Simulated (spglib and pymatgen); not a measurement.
```cif
data_Cl4Tl4
_chemical_formula_sum 'Tl4 Cl4'
_space_group_name_H-M_alt 'Cmcm'
_space_group_IT_number 63
_space_group_name_Hall '-C 2c 2'
_cell_length_a 4.27138
_cell_length_b 12.22203
_cell_length_c 4.71707
_cell_angle_alpha 90.000
_cell_angle_beta 90.000
_cell_angle_gamma 90.000
loop_
_atom_site_label
_atom_site_type_symbol
_atom_site_symmetry_multiplicity
_atom_site_Wyckoff_symbol
_atom_site_fract_x
_atom_site_fract_y
_atom_site_fract_z
_atom_site_occupancy
Tl1 Tl 4 c 0.00000 0.38685 0.25000 1
Cl1 Cl 4 c 0.00000 0.14350 0.25000 1
```

**Question.** List the strongest reflections for Cu Kα radiation (λ = 1.54184 Å).

**Answer.** Simulated powder pattern, Cu Kα, λ = 1.54184 Å (kinematic, ideal powder, no thermal factors, no anomalous dispersion; the 30 strongest lines at most, above 1 %, up to 2θ = 90°):

```json
[
 {"2θ (°)": "22.04", "d (Å)": "4.032", "I/Imax (%)": "63", "hkl": "(110)"},
 {"2θ (°)": "23.83", "d (Å)": "3.734", "I/Imax (%)": "83", "hkl": "(021)"},
 {"2θ (°)": "29.14", "d (Å)": "3.065", "I/Imax (%)": "100", "hkl": "(111)"},
 {"2θ (°)": "29.23", "d (Å)": "3.056", "I/Imax (%)": "49", "hkl": "(040)"},
 {"2θ (°)": "30.32", "d (Å)": "2.948", "I/Imax (%)": "9.7", "hkl": "(130)"},
 {"2θ (°)": "34.99", "d (Å)": "2.564", "I/Imax (%)": "6.8", "hkl": "(041)"},
 {"2θ (°)": "35.92", "d (Å)": "2.500", "I/Imax (%)": "78", "hkl": "(131)"},
 {"2θ (°)": "38.16", "d (Å)": "2.359", "I/Imax (%)": "27", "hkl": "(002)"},
 {"2θ (°)": "42.32", "d (Å)": "2.136", "I/Imax (%)": "20", "hkl": "(200)"},
 {"2θ (°)": "42.62", "d (Å)": "2.122", "I/Imax (%)": "22", "hkl": "(150)"},
 {"2θ (°)": "44.50", "d (Å)": "2.036", "I/Imax (%)": "22", "hkl": "(112)"},
 {"2θ (°)": "46.96", "d (Å)": "1.935", "I/Imax (%)": "14", "hkl": "(151)"},
 {"2θ (°)": "48.69", "d (Å)": "1.870", "I/Imax (%)": "12", "hkl": "(061)"},
 {"2θ (°)": "48.78", "d (Å)": "1.867", "I/Imax (%)": "24", "hkl": "(042)"},
 {"2θ (°)": "49.14", "d (Å)": "1.854", "I/Imax (%)": "27", "hkl": "(221)"},
 {"2θ (°)": "52.26", "d (Å)": "1.750", "I/Imax (%)": "19", "hkl": "(240)"},
 {"2θ (°)": "58.28", "d (Å)": "1.583", "I/Imax (%)": "16", "hkl": "(202)"},
 {"2θ (°)": "58.52", "d (Å)": "1.577", "I/Imax (%)": "18", "hkl": "(152)"},
 {"2θ (°)": "60.56", "d (Å)": "1.529", "I/Imax (%)": "19", "hkl": "(171)"},
 {"2θ (°)": "60.83", "d (Å)": "1.523", "I/Imax (%)": "7.3", "hkl": "(023)"},
 {"2θ (°)": "63.51", "d (Å)": "1.465", "I/Imax (%)": "11", "hkl": "(113)"},
 {"2θ (°)": "66.45", "d (Å)": "1.407", "I/Imax (%)": "9.8", "hkl": "(261)"},
 {"2θ (°)": "66.52", "d (Å)": "1.406", "I/Imax (%)": "19", "hkl": "(242)"},
 {"2θ (°)": "67.51", "d (Å)": "1.387", "I/Imax (%)": "13", "hkl": "(133)"},
 {"2θ (°)": "69.37", "d (Å)": "1.355", "I/Imax (%)": "8.4", "hkl": "(311)"},
 {"2θ (°)": "73.22", "d (Å)": "1.293", "I/Imax (%)": "10", "hkl": "(331)"},
 {"2θ (°)": "76.89", "d (Å)": "1.240", "I/Imax (%)": "7.6", "hkl": "(223)"},
 {"2θ (°)": "85.60", "d (Å)": "1.135", "I/Imax (%)": "8.9", "hkl": "(192)"},
 {"2θ (°)": "86.32", "d (Å)": "1.127", "I/Imax (%)": "7.6", "hkl": "(173)"},
 {"2θ (°)": "89.06", "d (Å)": "1.099", "I/Imax (%)": "6.6", "hkl": "(282)"}
]
```

The structure is the DFT-relaxed one (GGA, GGA+U or r2SCAN) of Materials Project entry mp-571079. Analysis: spglib and pymatgen, 0.01 Å.
